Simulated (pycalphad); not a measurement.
Source of the numbers: pycalphad with the COST 507 light-alloy database (1999); pressure 1 atm. No gas phase is included, though pure Al would boil below 2800 K. The database dates from 1999; later assessments differ in places, in temperatures and in the compounds included. Amounts are mole fractions of atoms. Kinetics are ignored, which matters at the lower temperatures.

**Question.** Give the equilibrium state of W-1.331Al (wt.%) at 2800 K.

**Answer.** 
```
T = 2800.00 K, P = 101325 Pa, N = 1 mol of atoms
G = -194938 J/mol, H = 76165 J/mol, S = 96.82 J/(mol K)  (SER reference)
chemical potentials (J/mol): W -193078, Al -215159
phase             fraction       x(W)      x(Al)
BCC_A2              0.9430     0.9485     0.0515
LIQUID              0.0570     0.3759     0.6241
```

**Question.** Give the equilibrium state of W-1.331Al (wt.%) at 750 K.

**Answer.** bcc, fraction 0.954, with 0.76 Al wt.%; AL4W, fraction 0.046, with 37.0 Al wt.%.

Database names, with the compositions (at.%) that they take in these runs: AL4W: Al 80 W 20. BCC_A2 is bcc.
